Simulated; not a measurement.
# Li2NiP2O7: paramagnetic NMR shifts

Aim: the shifts that the unpaired electrons of Ni give to the NMR lines of 7Li, 31P and 17O in Li2NiP2O7 at 330 K.

Calculated with an electronic-structure code; DFT, PBEsol+U, plane-wave PAW, default files (PAW set soft_2), collinear spin, scalar-relativistic.

### 1. The starting structure

The cell holds 24 atoms: 2 Ni, 4 P, 14 O and 4 Li. Its edges and angles: a = 5.218 Å, b = 6.548 Å, c = 8.702 Å, α = 111.1°, β = 97.3°, γ = 104.5°.

The cell is a computed entry of the Materials Project; it need not be the form that is stable at ambient conditions. The atoms were relaxed beforehand at this level of theory at fixed cell, with all moments parallel.

### 2. The ferromagnetic state

With all Ni moments parallel, the spin density at each nucleus is that of the fully magnetised paramagnet. A Hubbard U holds the open shell closer to the ion than the plain functional does, which changes how much spin reaches the ligands.

input.yaml

```yaml
crystal:
  lattice:
    - [5.2181518387, 0.0, 0.0]
    - [-1.6428278064, 6.3386960831, 0.0]
    - [-1.1120433245, -3.5261183029, 7.8774679667]
  atoms:
    - { symbol: Ni, position: [0.9066496656, 0.4000881315, 0.6308350078], spin: 2.0 }
    - { symbol: Ni, position: [0.0933503344, 0.5999118685, 0.3691649922], spin: 2.0 }
    - { symbol: P, position: [0.7588906298, 0.8503869407, 0.6229575289] }
    - { symbol: P, position: [0.4100879355, 0.3255492028, 0.1199818929] }
    - { symbol: P, position: [0.5899120645, 0.6744507972, 0.8800181071] }
    - { symbol: P, position: [0.2411093702, 0.1496130593, 0.3770424711] }
    - { symbol: O, position: [0.9171928022, 0.1051974006, 0.6720173344] }
    - { symbol: O, position: [0.9469723998, 0.6982207674, 0.5870552493] }
    - { symbol: O, position: [0.6974109716, 0.4844669248, 0.2196711184] }
    - { symbol: O, position: [0.8046044018, 0.5447781425, 0.8655355229] }
    - { symbol: O, position: [0.5910474225, 0.8139574979, 0.0612840441] }
    - { symbol: O, position: [0.4970991044, 0.2383019356, 0.5170898353] }
    - { symbol: O, position: [0.3131227277, 0.1375574757, 0.1990886605] }
    - { symbol: O, position: [0.6868772723, 0.8624425243, 0.8009113395] }
    - { symbol: O, position: [0.5029008956, 0.7616980644, 0.4829101647] }
    - { symbol: O, position: [0.4089525775, 0.1860425021, 0.9387159559] }
    - { symbol: O, position: [0.1953955982, 0.4552218575, 0.1344644771] }
    - { symbol: O, position: [0.3025890284, 0.5155330752, 0.7803288816] }
    - { symbol: O, position: [0.0530276002, 0.3017792326, 0.4129447507] }
    - { symbol: O, position: [0.0828071978, 0.8948025994, 0.3279826656] }
    - { symbol: Li, position: [0.8131764584, 0.2876451299, 0.9587717827] }
    - { symbol: Li, position: [0.6904659324, 0.7999664014, 0.2738690304] }
    - { symbol: Li, position: [0.3095340676, 0.2000335986, 0.7261309696] }
    - { symbol: Li, position: [0.1868235416, 0.7123548701, 0.0412282173] }
magnetization:
  spin_polarized: true
kpoints:
  mp_grid: { grid: [5, 4, 3] }
scf:
  lower_state_search: "off"
  occupations: { method: fermi_dirac, width: 0.02 }
hamiltonian:
  xc: pbesol
  hubbard: [{ species: Ni, l: d, u_eff: 5 }]
output:
  efg:
    contact_densities: true
    quadrupole_moments_barn: { Ni: 0.162, O: -0.02558, Li: -0.0401 }
  forces: false
  write_density: true
  write_potential: true
  elf: true
  volumetric_format: npy
```

Command:

```bash
$ dft run input.yaml --threads 4 --pin off --max-ram 16384MiB --backend cpu --events-out ev --progress --plain --runs-dir out
```

Numbers of over 12 decimals in the logs are rounded to 6 here.

The program printed:

```text
[a pick of lines, long numbers rounded; other set-up, energy and force rows are left out]
Functional definition: PBEsol
Crystal: 24 atoms, lattice volume = 260.557 Å³
Basis set: ecut = 420 eV, 5093 PW (Γ)
Symmetry: 2 space group operations
Magnetic group: BNS 2.4 (UNI 4), of the structure as read, at distance tolerance 6.4e-5 Å
k-points: 31 of 60
Functional: x = pbesol(κ = 0.804, μ = 0.123457), c = pbesol(β = 0.046)
SCF iter   1: F=—  HF=-23287.228025 eV  |F-HF|=—  |Δ(HF+E_count)|=         —  Δρ=2.30e-1 (↑8.39e-2 ↓2.30e-1)  dr2=2.54e2  dr2_m=1.59e1  M=0.001 μB ∫|m|=0.200 μB  β_m=0.30  ethr=3.10e-3  ⟨swp⟩=6.9  Hψ=28792  notcnv=0  defer=322
preconditioner: auto → Resta (q_TF=auto, 2.494 Å⁻¹)  ε∞=3.3  [insulator: Δε(μ)=0.184 eV  Ē_g=16.985 eV  σ=0.020 eV  W_gap=0.98  n_scr=68 (ndim 8)  ℏωp=26.0 eV  f_vac=0.020  D(μ)=0.17/eV (n_scr^D=0)  ε∞_Penn≈3.3]
SCF iter   2: F=—  HF=-23246.544484 eV  |F-HF|=—  |Δ(HF+E_count)|=    4.07e1  Δρ=5.56e-2 (↑5.21e-2 ↓5.56e-2)  dr2=1.54e1  dr2_m=9.47e-1  M=4.000 μB ∫|m|=4.061 μB  β_m=0.30  ethr=3.10e-3  ⟨swp⟩=4.8  Hψ=14907  notcnv=0  defer=1139
SCF iter   3: F=—  HF=-23244.074140 eV  |F-HF|=—  |Δ(HF+E_count)|=    2.47e0  Δρ=3.44e-2 (↑2.62e-2 ↓3.44e-2)  dr2=4.65e0  dr2_m=5.87e-1  M=4.000 μB ∫|m|=4.056 μB  β_m=0.30  ethr=3.10e-3  ⟨swp⟩=2.9  Hψ=12611  notcnv=0  defer=1186
SCF iter   4: F=—  HF=-23244.285513 eV  |F-HF|=—  |Δ(HF+E_count)|=   2.11e-1  Δρ=2.38e-2 (↑1.65e-2 ↓2.38e-2)  dr2=1.80e0  dr2_m=2.36e-1  M=4.000 μB ∫|m|=4.069 μB  β_m=0.57  ethr=3.06e-3  ⟨swp⟩=2.0  Hψ=7628  notcnv=0  defer=1308
SCF iter   5: F=—  HF=-23245.676000 eV  |F-HF|=—  |Δ(HF+E_count)|=    1.39e0  Δρ=7.63e-3 (↑4.77e-3 ↓7.63e-3)  dr2=2.06e-1  dr2_m=3.33e-2  M=4.000 μB ∫|m|=4.101 μB  β_m=0.69  ethr=1.18e-3  ⟨swp⟩=3.5  Hψ=10251  notcnv=0  defer=1310
SCF iter   6: F=—  HF=-23245.820204 eV  |F-HF|=—  |Δ(HF+E_count)|=   1.44e-1  Δρ=4.64e-3 (↑2.54e-3 ↓4.64e-3)  dr2=9.80e-2  dr2_m=5.89e-3  M=4.000 μB ∫|m|=4.103 μB  β_m=0.70  ethr=1.35e-4  ⟨swp⟩=3.9  Hψ=11097  notcnv=0  defer=1305
SCF iter   7: F=—  HF=-23245.809964 eV  |F-HF|=—  |Δ(HF+E_count)|=   1.02e-2  Δρ=2.07e-3 (↑1.93e-3 ↓2.07e-3)  dr2=2.09e-2  dr2_m=1.54e-4  M=4.000 μB ∫|m|=4.094 μB  β_m=0.58  ethr=6.44e-5  ⟨swp⟩=3.3  Hψ=11623  notcnv=0  defer=1305
SCF iter   8: F=—  HF=-23245.805665 eV  |F-HF|=—  |Δ(HF+E_count)|=   4.30e-3  Δρ=3.98e-4 (↑3.74e-4 ↓3.98e-4)  dr2=1.66e-3  dr2_m=6.51e-5  M=4.000 μB ∫|m|=4.096 μB  β_m=0.79  ethr=1.37e-5  ⟨swp⟩=2.5  Hψ=11000  notcnv=0  defer=1305
SCF iter   9: F=—  HF=-23245.807916 eV  |F-HF|=—  |Δ(HF+E_count)|=   2.25e-3  Δρ=4.85e-4 (↑3.06e-4 ↓4.85e-4)  dr2=1.08e-3  dr2_m=3.58e-5  M=4.000 μB ∫|m|=4.093 μB  β_m=0.71  ethr=1.09e-6  ⟨swp⟩=3.0  Hψ=11147  notcnv=0  defer=1305
SCF iter  10: F=—  HF=-23245.807924 eV  |F-HF|=—  |Δ(HF+E_count)|=   7.90e-6  Δρ=1.95e-4 (↑6.07e-5 ↓1.95e-4)  dr2=1.28e-4  dr2_m=1.73e-5  M=4.000 μB ∫|m|=4.093 μB  β_m=0.80  ethr=7.13e-7  ⟨swp⟩=2.1  Hψ=9766  notcnv=0  defer=1305
SCF iter  11: F=—  HF=-23245.807950 eV  |F-HF|=—  |Δ(HF+E_count)|=   2.66e-5  Δρ=6.38e-5 (↑3.40e-5 ↓6.38e-5)  dr2=1.01e-5  dr2_m=1.73e-6  M=4.000 μB ∫|m|=4.094 μB  β_m=0.90  ethr=8.40e-8  ⟨swp⟩=2.0  Hψ=8080  notcnv=0  defer=1305
SCF iter  12: F=—  HF=-23245.808070 eV  |F-HF|=—  |Δ(HF+E_count)|=   1.20e-4  Δρ=5.24e-5 (↑3.87e-5 ↓5.24e-5)  dr2=1.21e-5  dr2_m=7.05e-7  M=4.000 μB ∫|m|=4.094 μB  β_m=0.86  ethr=6.61e-9  ⟨swp⟩=3.0  Hψ=10333  notcnv=0  defer=1305
SCF iter  13: F=—  HF=-23245.808075 eV  |F-HF|=—  |Δ(HF+E_count)|=   4.89e-6  Δρ=3.57e-5 (↑2.34e-5 ↓3.57e-5)  dr2=4.88e-6  dr2_m=3.96e-7  M=4.000 μB ∫|m|=4.094 μB  β_m=0.90  ethr=6.61e-9  ⟨swp⟩=2.4  Hψ=9057  notcnv=0  defer=1305
SCF iter  14: F=—  HF=-23245.808080 eV  |F-HF|=—  |Δ(HF+E_count)|=   5.46e-6  Δρ=2.49e-5 (↑1.11e-5 ↓2.49e-5)  dr2=1.43e-6  dr2_m=2.39e-7  M=4.000 μB ∫|m|=4.094 μB  β_m=0.95  ethr=3.21e-9  ⟨swp⟩=2.0  Hψ=8516  notcnv=0  defer=1305
SCF iter  15: F=—  HF=-23245.808085 eV  |F-HF|=—  |Δ(HF+E_count)|=   4.98e-6  Δρ=2.07e-5 (↑1.52e-5 ↓2.07e-5)  dr2=1.78e-6  dr2_m=1.15e-7  M=4.000 μB ∫|m|=4.094 μB  β_m=0.96  ethr=9.38e-10  ⟨swp⟩=2.6  Hψ=10060  notcnv=0  defer=1305
SCF iter  16: F=—  HF=-23245.808089 eV  |F-HF|=—  |Δ(HF+E_count)|=   3.77e-6  Δρ=1.33e-5 (↑7.63e-6 ↓1.33e-5)  dr2=5.33e-7  dr2_m=5.07e-8  M=4.000 μB ∫|m|=4.094 μB  β_m=0.98  ethr=9.38e-10  ⟨swp⟩=2.4  Hψ=10100  notcnv=0  defer=1305
SCF iter  17: F=—  HF=-23245.808090 eV  |F-HF|=—  |Δ(HF+E_count)|=   6.39e-7  Δρ=8.20e-6 (↑4.97e-6 ↓8.20e-6)  dr2=1.97e-7  dr2_m=2.04e-8  M=4.000 μB ∫|m|=4.094 μB  β_m=0.99  ethr=3.51e-10  ⟨swp⟩=2.4  Hψ=9932  notcnv=0  defer=1305
iter 18 met the thresholds in force, and the SCF goes on: an eigenvalue changes by 0.90 meV, over its tolerance of 0.50 meV (output.eigenvalues, Limitations)
SCF iter  18: F=-23245.808090 eV  HF=-23245.808090 eV  |F-HF|=4.78e-8  |Δ(HF+E_count)|=   1.51e-7  Δρ=4.44e-6 (↑2.88e-6 ↓4.44e-6)  dr2=7.69e-8  dr2_m=5.88e-9  M=4.000 μB ∫|m|=4.094 μB  β_m=0.97  ethr=6.58e-11  ⟨swp⟩=15.5  Hψ=38485  notcnv=0
SCF iter  19: F=-23245.808090 eV  HF=-23245.808090 eV  |F-HF|=8.22e-9  |Δ(HF+E_count)|=   3.58e-8  Δρ=1.80e-6 (↑1.46e-6 ↓1.80e-6)  dr2=1.86e-8  dr2_m=7.57e-10  M=4.000 μB ∫|m|=4.094 μB  ethr=5.06e-11  ⟨swp⟩=1.6  Hψ=17992  notcnv=0
SCF 1 converged in 19 iterations: F = -23245.808090 eV  dr2 = 1.86e-8
[...]
atom   6  P  V_zz =    +5.168623   η = 0.1641   by run symmetry: allowed
            electrostatic potential = -1488.679236 V   contact ρ = 15949.867575 e/Å³   contact ρ_s (e/Å³): all electrons +0.309794, valence +0.303858
  atom   7  O  V_zz =    +9.589413   η = 0.0999   by run symmetry: allowed   C_q = -5.9313 MHz
            electrostatic potential = -620.046602 V   contact ρ = 2142.174107 e/Å³   contact ρ_s (e/Å³): all electrons +0.528708, valence +0.570303
  atom   8  O  V_zz =    +9.068906   η = 0.8150   by run symmetry: allowed   C_q = -5.6093 MHz
            electrostatic potential = -619.752064 V   contact ρ = 2142.477223 e/Å³   contact ρ_s (e/Å³): all electrons +0.877207, valence +0.965328
  atom   9  O  V_zz =    +9.907951   η = 0.1514   by run symmetry: allowed   C_q = -6.1283 MHz
            electrostatic potential = -620.239964 V   contact ρ = 2142.093296 e/Å³   contact ρ_s (e/Å³): all electrons +0.573985, valence +0.596240
  atom  10  O  V_zz =    +8.531994   η = 0.4007   by run symmetry: allowed   C_q = -5.2772 MHz
            electrostatic potential = -619.752901 V   contact ρ = 2142.511719 e/Å³   contact ρ_s (e/Å³): all electrons +0.373738, valence +0.423362
  atom  11  O  V_zz =    +8.229120   η = 0.0372   by run symmetry: allowed   C_q = -5.0899 MHz
            electrostatic potential = -620.566144 V   contact ρ = 2142.749150 e/Å³   contact ρ_s (e/Å³): all electrons +0.014133, valence +0.025411
  atom  12  O  V_zz =    +9.899302   η = 0.4741   by run symmetry: allowed   C_q = -6.1229 MHz
            electrostatic potential = -620.173671 V   contact ρ = 2142.356572 e/Å³   contact ρ_s (e/Å³): all electrons +0.579200, valence +0.602812
  atom  13  O  V_zz =   +12.844917   η = 0.5067   by run symmetry: allowed   C_q = -7.9449 MHz
            electrostatic potential = -618.754605 V   contact ρ = 2141.520733 e/Å³   contact ρ_s (e/Å³): all electrons +0.023068, valence +0.029398
  atom  14  O  V_zz =   +12.844917   η = 0.5067   by run symmetry: allowed   C_q = -7.9449 MHz
            electrostatic potential = -618.754605 V   contact ρ = 2141.520733 e/Å³   contact ρ_s (e/Å³): all electrons +0.023068, valence +0.029398
  atom  15  O  V_zz =    +9.899302   η = 0.4741   by run symmetry: allowed   C_q = -6.1229 MHz
            electrostatic potential = -620.173671 V   contact ρ = 2142.356572 e/Å³   contact ρ_s (e/Å³): all electrons +0.579200, valence +0.602812
  atom  16  O  V_zz =    +8.229120   η = 0.0372   by run symmetry: allowed   C_q = -5.0899 MHz
            electrostatic potential = -620.566144 V   contact ρ = 2142.749150 e/Å³   contact ρ_s (e/Å³): all electrons +0.014133, valence +0.025411
  atom  17  O  V_zz =    +8.531994   η = 0.4007   by run symmetry: allowed   C_q = -5.2772 MHz
            electrostatic potential = -619.752901 V   contact ρ = 2142.511719 e/Å³   contact ρ_s (e/Å³): all electrons +0.373738, valence +0.423362
  atom  18  O  V_zz =    +9.907951   η = 0.1514   by run symmetry: allowed   C_q = -6.1283 MHz
            electrostatic potential = -620.239964 V   contact ρ = 2142.093296 e/Å³   contact ρ_s (e/Å³): all electrons +0.573985, valence +0.596240
  atom  19  O  V_zz =    +9.068906   η = 0.8150   by run symmetry: allowed   C_q = -5.6093 MHz
            electrostatic potential = -619.752064 V   contact ρ = 2142.477223 e/Å³   contact ρ_s (e/Å³): all electrons +0.877207, valence +0.965328
  atom  20  O  V_zz =    +9.589413   η = 0.0999   by run symmetry: allowed   C_q = -5.9313 MHz
            electrostatic potential = -620.046602 V   contact ρ = 2142.174107 e/Å³   contact ρ_s (e/Å³): all electrons +0.528708, valence +0.570303
  atom  21  Li V_zz =    -0.164326   η = 0.3648   by run symmetry: allowed   C_q = +0.1593 MHz
            electrostatic potential = -167.640123 V   contact ρ = 92.857180 e/Å³   contact ρ_s (e/Å³): all electrons +0.000533, valence +0.000518
  atom  22  Li V_zz =    -0.119566   η = 0.6020   by run symmetry: allowed   C_q = +0.1159 MHz
            electrostatic potential = -168.560527 V   contact ρ = 92.994228 e/Å³   contact ρ_s (e/Å³): all electrons -0.000910, valence -0.000907
  atom  23  Li V_zz =    -0.119566   η = 0.6020   by run symmetry: allowed   C_q = +0.1159 MHz
            electrostatic potential = -168.560527 V   contact ρ = 92.994228 e/Å³   contact ρ_s (e/Å³): all electrons -0.000910, valence -0.000907
  atom  24  Li V_zz =    -0.164326   η = 0.3648   by run symmetry: allowed   C_q = +0.1593 MHz
            electrostatic potential = -167.640123 V   contact ρ = 92.857180 e/Å³   contact ρ_s (e/Å³): all electrons +0.000533, valence +0.000518
--- Band table (eV; the first three rows and the last of 62) ---
  k-point 0 ↑: bands = ["-98.8759", "-98.8758", "-59.4051", "-59.4051", "-59.3892", "-59.3869", "-59.3603", "-59.3599", "-38.3441", "-38.3328", "-37.5697", "-37.5696", "-16.6793", "-16.5221", "-15.3277", "-15.2583", "-14.1910", "-13.9680", "-13.3998", "-13.3486", "-13.2712", "-13.2383", "-13.2120", "-13.2035", "-12.9673", "-12.9476", "-5.3410", "-5.2697", "-3.5852", "-3.0713", "-2.2978", "-2.2627", "-1.9762", "-1.782 [...]
  k-point 1 ↑: bands = ["-98.8759", "-98.8758", "-59.4051", "-59.4051", "-59.3892", "-59.3869", "-59.3603", "-59.3599", "-38.3441", "-38.3328", "-37.5697", "-37.5696", "-16.6444", "-16.5635", "-15.3230", "-15.2568", "-14.1636", "-13.9987", "-13.3998", "-13.3413", "-13.2677", "-13.2386", "-13.2039", "-13.1919", "-12.9939", "-12.9494", "-5.3268", "-5.2798", "-3.5183", "-3.1410", "-2.3557", "-2.2361", "-1.9079", "-1.778 [...]
  k-point 2 ↑: bands = ["-98.8759", "-98.8758", "-59.4051", "-59.4051", "-59.3892", "-59.3869", "-59.3603", "-59.3599", "-38.3441", "-38.3328", "-37.5697", "-37.5696", "-16.6481", "-16.5356", "-15.3469", "-15.2776", "-14.1648", "-13.9639", "-13.4320", "-13.3513", "-13.2660", "-13.2476", "-13.2026", "-13.1759", "-12.9991", "-12.9304", "-5.3881", "-5.3157", "-3.3728", "-2.8573", "-2.3137", "-2.2420", "-1.9425", "-1.770 [...]
  k-point 30 ↓: bands = ["-96.6577", "-96.6575", "-57.2297", "-57.2294", "-57.2200", "-57.2162", "-57.2007", "-57.2004", "-38.3440", "-38.3327", "-37.5699", "-37.5698", "-16.5663", "-16.5352", "-15.2774", "-15.1694", "-14.0510", "-13.9422", "-13.4827", "-13.3561", "-13.2411", "-13.1860", "-13.1516", "-13.1193", "-12.9369", "-12.8931", "-5.2532", "-5.2008", "-2.7568", "-2.6799", "-1.8711", "-1.6402", "-1.5770", "-1.35 [...]
Occupation matrices written to <dir>
[key lines of the parts left out:]
SCF converged after 19 iterations
Magnetization: 4.0000 μB (78.0000 up, 74.0000 down)
Free energy (F): -23245.808090 eV
Fermi energy:    6.152386 eV
```

It took 92 s on 4 threads of Arm Neoverse V1, shared host; peak memory 2 GiB.

The cell holds 4.00 μB on 2 Ni, so S = 1.00. The contact field is B = (2μ₀/3) μB ρ_s, 7.769 T for 1 e/Å³, and A_iso = γB/(2πS) sums over all ions. The valence part leaves out the polarisation of the shells that the files keep in the core (H has none; for Li and Na most or all inner electrons count as valence):

```tsv
site	atom	atoms in cell	links to Ni	field (T)	valence part (T)	A_iso (MHz)
Li(1)	21	2	2 Ni through links of 89 to 95° (2) and 100 to 103° (2)	0.00414	0.00402	0.0685
Li(2)	22	2	2 Ni through links of 93° (2) and 104° (1)	-0.00707	-0.00704	-0.117
P(1)	3	2	4 Ni through links of 125° (2), 144° (1) and 156° (1)	2.41	2.36	41.5
P(2)	4	2	2 Ni through links of 120° (1) and 160° (1)	1.16	1.14	20.1
O(1)	7	2	bonded to 1 Ni at 2.10 Å	4.11	4.43	-23.7
O(2)	8	2	bonded to 2 Ni at 2.08 Å	6.82	7.5	-39.4
O(3)	9	2	bonded to 1 Ni at 2.09 Å	4.46	4.63	-25.8
O(4)	10	2	bonded to 1 Ni at 2.12 Å	2.90	3.29	-16.8
O(5)	11	2	no Ni within 3.2 Å	0.110	0.197	-0.634
O(6)	12	2	bonded to 1 Ni at 2.06 Å	4.50	4.68	-26.0
O(7)	13	2	no Ni within 3.2 Å	0.179	0.228	-1.03
```

Spin density in the ac plane at fractional y = 0.302, with atoms of P and O and Li within 0.2 Å of it.

Ten even steps from '0' (0.00 e/Å³) to '9' (0.62 e/Å³), each cell a mean:
```
00000000000000
00000000000000
00000000000000
00000000000000
00000000000000
00000000000000
00000000000000
00000000000042
00000000000294
00000000001212
00000000000011
00000000000000
11000000000000
11000000000000
00000000000000
00000000000000
00000000000000
00000000000000
00000000000000
00000000000000
00000000000000
00000000000000
00000000000000
```
Columns run along a (5.2 Å), rows up along c (8.7 Å). Atoms in or near the plane, at fractional coordinates: P at (0.41, 0.12), O at (0.05, 0.41), Li at (0.81, 0.96).

(Continued in part 2 of 2.)

[Logs are printed without paths, hosts, clocks, repeated set-up lines and the standing remarks that a program may print on its own settings, such as how far it seeks lower states.]

[Hosts, paths, dates, database ids (printed as entryN), source tags and the programs' standing remarks are cut or masked in the printed files.]
